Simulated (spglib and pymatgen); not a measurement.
An unreduced description of a crystal follows.

```
CELL_PARAMETERS angstrom
      8.03996    -1.22529     4.89341
     -1.17728    -3.54931    -9.38724
      0.57309     4.50370     3.66372
ATOMIC_POSITIONS crystal
  K  0.73814 0.39960 0.73006
  K  0.09106 0.41919 0.08298
  K  0.41460 0.40940 0.40652
  O  0.74481 0.90916 0.24538
  O  0.08439 0.90964 0.56766
  O  0.08439 0.90964 0.07631
  O  0.74481 0.90916 0.73673
  O  0.39291 0.05437 0.38483
  O  0.43629 0.76442 0.42821
  O  0.74481 0.40051 0.22808
  O  0.08439 0.41829 0.58496
  Sc 0.91460 0.90940 0.90652
  V  0.66079 0.98892 0.65271
  V  0.16841 0.82987 0.16033
```

Problem. Find the space group, the conventional cell and the occupied Wyckoff positions.

Solution. Trigonal, point group -3m, Pearson symbol hP14; the primitive cell holds 14 atoms. Sites, in one of the equivalent choices of origin:

Space group P-3m1 (No. 164); a = 5.8339 Å, b = 5.8339 Å, c = 7.4869 Å, α = 90.00°, β = 90.00°, γ = 120.00°

| atom | site | symmetry | x | y | z |
|---|---|---|---|---|---|
| K | 2d | 3m. | 0.6667 | 0.3333 | 0.3235 |
| K | 1a | -3m. | 0.0000 | 0.0000 | 0.0000 |
| Sc | 1b | -3m. | 0.0000 | 0.0000 | 0.5000 |
| V | 2d | 3m. | 0.3333 | 0.6667 | 0.2462 |
| O | 2d | 3m. | 0.3333 | 0.6667 | 0.0217 |
| O | 6i | .m. | 0.1696 | 0.3391 | 0.3302 |

The structure is the DFT-relaxed one (GGA, GGA+U or r2SCAN) of Materials Project entry mp-1104363. Worked out with spglib and pymatgen to 0.01 Å.
